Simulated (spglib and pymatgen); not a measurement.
# BaMo(PO4)2 structure problem

The cell below is in an arbitrary setting: basis, origin, orientation and order of atoms are not standard.

```
CELL_PARAMETERS angstrom
     -0.77267    -2.11513    -4.83613
     -3.24774    -0.64143     3.71271
     -0.13099     7.46961    -6.08245
ATOMIC_POSITIONS crystal
  Ba 0.30304 0.36590 0.94689
  Mo 0.30304 0.86590 0.44689
  O  0.61608 0.87544 0.83628
  O  0.52305 0.98431 0.63515
  O  0.06251 0.33238 0.37921
  O  0.08303 0.74749 0.25863
  O  0.01025 0.00613 0.63734
  O  0.59583 0.72567 0.25644
  O  0.99000 0.85636 0.05750
  O  0.54357 0.39942 0.51457
  P  0.93512 0.92213 0.23495
  P  0.67096 0.80967 0.65883
```

Problem. What is the symmetry of this crystal? Give space group, standard cell and sites.

Solution. Triclinic, point group -1, Pearson symbol aP12; the primitive cell holds 12 atoms. Sites, in one of the equivalent choices of origin:

Space group P-1 (No. 2); a = 4.974 Å, b = 5.002 Å, c = 7.978 Å, α = 86.30°, β = 86.82°, γ = 64.65°

```json
[
 {"atom": "Ba", "site": "1a", "symmetry": "-1", "x": "0.0000", "y": "0.0000", "z": "0.0000"},
 {"atom": "Mo", "site": "1b", "symmetry": "-1", "x": "0.0000", "y": "0.0000", "z": "0.5000"},
 {"atom": "P", "site": "2i", "symmetry": "1", "x": "0.3639", "y": "0.3679", "z": "0.2881"},
 {"atom": "O", "site": "2i", "symmetry": "1", "x": "0.2426", "y": "0.7072", "z": "0.3095"},
 {"atom": "O", "site": "2i", "symmetry": "1", "x": "0.3071", "y": "0.3130", "z": "0.1106"},
 {"atom": "O", "site": "2i", "symmetry": "1", "x": "0.2253", "y": "0.2405", "z": "0.4323"},
 {"atom": "O", "site": "2i", "symmetry": "1", "x": "0.7101", "y": "0.2200", "z": "0.3117"}
]
```

The structure is the DFT-relaxed one (GGA, GGA+U or r2SCAN) of Materials Project entry mp-1542939. Worked out with spglib and pymatgen to 0.01 Å.
